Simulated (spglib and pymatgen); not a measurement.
Space group P2₁/c (No. 14); a = 8.2754 Å, b = 6.8896 Å, c = 6.8649 Å, α = 90.00°, β = 99.52°, γ = 90.00°

| atom | site | symmetry | x | y | z |
|---|---|---|---|---|---|
| Y | 4e | 1 | 0.1384 | 0.0542 | 0.2501 |
| Y | 4e | 1 | 0.5756 | 0.1444 | 0.3215 |
| S | 4e | 1 | 0.0761 | 0.7230 | 0.0304 |
| S | 4e | 1 | 0.3193 | 0.3666 | 0.4240 |
| O | 4e | 1 | 0.6166 | 0.4129 | 0.1495 |

**Question.** Generate every atomic position in the conventional cell.

**Answer.** 20 atoms, in fractional coordinates:

```csv
atom,x,y,z
Y,0.1384,0.0542,0.2500
Y,0.1384,0.4458,0.7500
Y,0.8616,0.5542,0.2500
Y,0.8616,0.9458,0.7500
Y,0.4244,0.6444,0.1785
Y,0.4244,0.8556,0.6785
Y,0.5756,0.1444,0.3215
Y,0.5756,0.3556,0.8215
S,0.0761,0.7230,0.0304
S,0.0761,0.7770,0.5304
S,0.9239,0.2230,0.4696
S,0.9239,0.2770,0.9696
S,0.3193,0.1334,0.9240
S,0.3193,0.3666,0.4240
S,0.6807,0.6334,0.5760
S,0.6807,0.8666,0.0760
O,0.3834,0.5871,0.8505
O,0.3834,0.9129,0.3505
O,0.6166,0.0871,0.6495
O,0.6166,0.4129,0.1495
```

The structure is the DFT-relaxed one (GGA, GGA+U or r2SCAN) of Materials Project entry mp-8869. Analysis: spglib and pymatgen, 0.01 Å.
